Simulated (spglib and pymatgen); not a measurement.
A powder of Sr2NiMoO6 is cubic.

Simulated powder pattern, Cu Kα, λ = 1.54184 Å (kinematic, ideal powder, no thermal factors, no anomalous dispersion; the 18 strongest lines at most, above 1 %, up to 2θ = 90°):

```json
[
 {"2θ (°)": "19.27", "I/Imax (%)": "3.5"},
 {"2θ (°)": "31.72", "I/Imax (%)": "100"},
 {"2θ (°)": "37.38", "I/Imax (%)": "1.3"},
 {"2θ (°)": "39.11", "I/Imax (%)": "4.9"},
 {"2θ (°)": "45.47", "I/Imax (%)": "36"},
 {"2θ (°)": "56.50", "I/Imax (%)": "39"},
 {"2θ (°)": "66.26", "I/Imax (%)": "21"},
 {"2θ (°)": "75.33", "I/Imax (%)": "17"},
 {"2θ (°)": "79.71", "I/Imax (%)": "1.1"},
 {"2θ (°)": "84.03", "I/Imax (%)": "6.9"}
]
```

Q: Assign Miller indices and find the cell.

A: With 1/d² = (h² + k² + l²)/a², the values of sin²θ stand in the ratios 3 : 8 : 11 : 12 : 16 : 24 : 32 : 40 : 44 : 48. Centring F, a = b = c = 7.979 Å, α = β = γ = 90.00°. Lines: 19.27° (111), 31.72° (220), 37.38° (311), 39.11° (222), 45.47° (400), 56.50° (422), 66.26° (440), 75.33° (620), 79.71° (622), 84.03° (444). The structure behind the pattern has space group Fm-3m (No. 225); the lines alone need not fix it.

Coordinates from mp-25053 of the Materials Project (computed, not measured). Analysis: spglib and pymatgen, 0.01 Å.
